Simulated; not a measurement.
H2I2Si, charge +1, doublet, at the geometry of the source list (a state made from the parent by changing its charge; the spin is typed, not shown lowest) (core potentials on I); PBE/def2-SVP run with an electronic-structure code.

Here is a job for the program.
Input for the program:
```yaml
crystal:
  periodic: [false, false, false]
  atoms:
    - {symbol: Si, position_ang: [-0.00390000, -0.26580000, 0.00550000]}
    - {symbol: I, position_ang: [2.01550000, 1.13410000, 0.00510000]}
    - {symbol: I, position_ang: [-1.98110000, 1.19200000, -0.05340000]}
    - {symbol: H, position_ang: [-0.03290000, -1.00430000, 1.25140000]}
    - {symbol: H, position_ang: [0.00240000, -1.05600000, -1.20860000]}
basis:
  gaussian:
    orbitals: def2-SVP
hamiltonian:
  xc: pbe
total_charge: 1
magnetization: {spin_polarized: true, initial_magnetization: 1}
```

What the program printed (banner, timings and long lists left out):

```
Functional definition: PBE
944 factors; their error is unknown
mean field evaluation 1: about -24095.5569 eV, gradient 1.4e1 eV
mean field evaluation 2: about -24090.6248 eV, gradient 2.6e1 eV
mean field evaluation 4: about -24097.0832 eV, gradient 9.5e-1 eV
mean field evaluation 8: about -24097.0873 eV, gradient 5.4e-1 eV
mean field evaluation 16: about -24097.0540 eV, gradient 5.0e-2 eV
mean field evaluation 32: about -24097.0540 eV, gradient 1.3e-5 eV
mean field evaluation 64: about -24096.8671 eV, gradient 1.0e-4 eV
mean field -24097.05402675 eV, -885.5504019133 hartree, gradient 7.8e-6 eV, S^2 0.751818; 8 other end points of the search recorded, 0 dependent functions left out
reference -24097.05405535 eV, -885.5504029642 hartree; 33, 32 occupied and 47, 48 virtual orbitals, 944 factors
Total energy: -24097.05405535 eV, -885.5504029642 hartree
```
